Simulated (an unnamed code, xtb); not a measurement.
Final energies of Al2(mu-Me)2H4, multiplicity 1 in kcal/mol relative to the start "every atom displaced at random, sigma 0.10 A", each level at its own relaxed geometry (xtb for GFN2-xTB, else the unnamed code in def2-TZVP; the unnamed code runs restricted). A star marks a level that ends at another structure (bonds, symmetry or shape) than PBE0. A few starts can't show that the lowest structure is among them.

The structure taken as zero, at PBE0/def2-TZVP:

```xyz
14

Al     1.2802    -0.0248     0.1419
Al    -1.2804     0.0204     0.1412
C      0.0296     1.6806    -0.1114
H      0.8855     2.1728     0.3730
H     -0.8088     2.2028     0.3720
H      0.0353     1.9694    -1.1634
H      1.8228    -0.0532     1.6311
H      2.2182    -0.0230    -1.1331
C     -0.0295    -1.6775    -0.1568
H     -0.8860    -2.1826     0.3129
H      0.8083    -2.2126     0.3134
H     -0.0338    -1.9377    -1.2163
H     -1.8244     0.0107     1.6300
H     -2.2170     0.0547    -1.1344
```
Charge 0, spin multiplicity 1.

| start | ends at PBE0 as | GFN2-xTB | PBE | PBE0 |
|---|---|---|---|---|
| positions of Al2 and C3 exchanged | lost Al–C, Al–C, Al–H, Al–H …; formed Al–H, Al–H, Al–H, Al–H … (bonds: 1 Al–Al, 2 Al–C, 6 Al–H, 1 C–C, 5 C–H) (Cs) | -12.8* | 6.3 | 6.3 |
| every atom displaced at random, sigma 0.10 A | same bonds (C2v) | 0.0 | 0.0 | 0.0 |

* positions of Al2 and C3 exchanged, GFN2-xTB: lost Al–C, Al–C, Al–H, Al–H …; formed Al–H, Al–H, Al–H, Al–H … (bonds: 1 Al–Al, 2 Al–C, 6 Al–H, 1 C–C, 5 C–H) (C1); against PBE0: Al–H 1.55/1.56/1.81/1.86 against 1.58/1.73 Å; sorted bond angles differing by up to 43°; Al–Al–C–C torsions 18/173° against 109°.
